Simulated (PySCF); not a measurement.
C4H4OSi. Atoms are numbered in the order given.

```xyz
10

Si    -0.4303     0.4750     0.0000
O      0.4274     1.9137     0.0000
C     -0.0414    -0.5446     1.4818
C      0.2224    -1.2100     2.4809
C     -0.0414    -0.5446    -1.4818
C      0.2224    -1.2100    -2.4809
H     -1.8671     0.8749     0.0000
H      1.3959     1.8162     0.0000
H      0.4519    -1.7981     3.3604
H      0.4519    -1.7981    -3.3604
```
Charge 0, spin multiplicity 1.

Coordinates come from a PBE-D3(BJ)/def2-SVP optimisation. This is a generated structure with no PubChem entry under its InChIKey; it may be hypothetical. One conformer was computed; it need not be the lowest.

These are PySCF with PBE-D3(BJ)/def2-SVP values and carry that method's errors.

Frequencies are harmonic and unscaled.

| mode | ν (cm⁻¹) | IR (km/mol) | moving atoms (share of kinetic energy) |
|---|---|---|---|
| 1 | 90 | 1.1 | C 67 %, H 17 %, Si 10 % |
| 2 | 131 | 15.2 | H 42 %, C 26 %, O 26 % |
| 3 | 141 | 1.2 | C 46 %, O 20 %, H 19 %, Si 15 % |
| 4 | 213 | 20.8 | C 56 %, H 35 %, O 9 % |
| 5 | 241 | 46.3 | C 56 %, H 41 % |
| 6 | 347 | 66.7 | C 56 %, O 28 %, H 13 % |
| 7 | 374 | 37.2 | C 78 %, H 10 % |
| 8 | 403 | 53.3 | C 66 %, Si 17 %, H 10 % |
| 9 | 582 | 34.2 | C 55 %, Si 32 % |
| 10 | 651 | 89.1 | Si 43 %, C 42 %, H 15 % |
| 11 | 695 | 21.4 | H 76 %, C 24 % |
| 12 | 696 | 39.1 | H 76 %, C 23 % |
| 13 | 708 | 1.8 | H 76 %, C 24 % |
| 14 | 708 | 53.7 | H 76 %, C 24 % |
| 15 | 773 | 39.0 | H 75 %, O 22 % |
| 16 | 787 | 237.4 | H 80 %, Si 15 % |
| 17 | 858 | 333.2 | H 63 %, Si 20 %, O 16 % |
| 18 | 895 | 15.2 | H 40 %, O 31 %, Si 29 % |
| 19 | 2085 | 26.6 | C 90 %, H 9 % |
| 20 | 2085 | 63.9 | C 90 %, H 9 % |
| 21 | 2230 | 80.8 | H 97 % |
| 22 | 3389 | 66.3 | H 86 %, C 14 % |
| 23 | 3389 | 28.2 | H 86 %, C 14 % |
| 24 | 3760 | 80.7 | H 94 % |
